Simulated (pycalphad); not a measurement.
An equivalent pycalphad script:

```python
from pycalphad import Database, equilibrium, calculate, variables as v
import numpy as np
db = Database('COST507.tdb')
comps = ['LI', 'AL', 'VA']
phases = ['AL2LI3', 'AL4LI9', 'ALLI', 'BCC_A2', 'FCC_A1', 'LIQUID']
eq = equilibrium(db, comps, phases, {v.X('AL'): 0.899, v.T: np.arange(1600, 349, -50), v.P: 101325, v.N: 1}, output=['HM', 'SM'])
```

CALPHAD calculation (pycalphad, COST 507 light-alloy database (1999)), 1 atm. These are 1990s assessments: newer ones move some temperatures and phases. Amounts are mole fractions of atoms. Diffusion is slow at the low end, where real alloys seldom reach equilibrium.

Results at three of the temperatures:

```
T = 1250.00 K, P = 101325 Pa, N = 1 mol of atoms
G = -66706 J/mol, H = 35897 J/mol, S = 82.08 J/(mol K)  (SER reference)
chemical potentials (J/mol): Li -99251, Al -63050
phase             fraction      x(Li)      x(Al)
LIQUID              1.0000     0.1010     0.8990
```

```
T = 850.00 K, P = 101325 Pa, N = 1 mol of atoms
G = -36919 J/mol, H = 13146 J/mol, S = 58.90 J/(mol K)  (SER reference)
chemical potentials (J/mol): Li -64763, Al -33791
phase             fraction      x(Li)      x(Al)
FCC_A1              1.0000     0.1010     0.8990
```

```
T = 750.00 K, P = 101325 Pa, N = 1 mol of atoms
G = -31219 J/mol, H = 10078 J/mol, S = 55.06 J/(mol K)  (SER reference)
chemical potentials (J/mol): Li -57944, Al -28217
phase             fraction      x(Li)      x(Al)
FCC_A1              1.0000     0.1010     0.8990
```

Changes of the phase set, refined by bisection:

```json
[
 {"T (°C)": "652.3", "phases above": "LIQUID", "phases below": "FCC_A1 + LIQUID"},
 {"T (°C)": "637.3", "phases above": "FCC_A1 + LIQUID", "phases below": "FCC_A1"},
 {"T (°C)": "464.8", "phases above": "FCC_A1", "phases below": "ALLI + FCC_A1"}
]
```

Database names, with the compositions (at.%) that they take in these runs: ALLI: Al 52-54 Li 46-48. FCC_A1 is fcc.
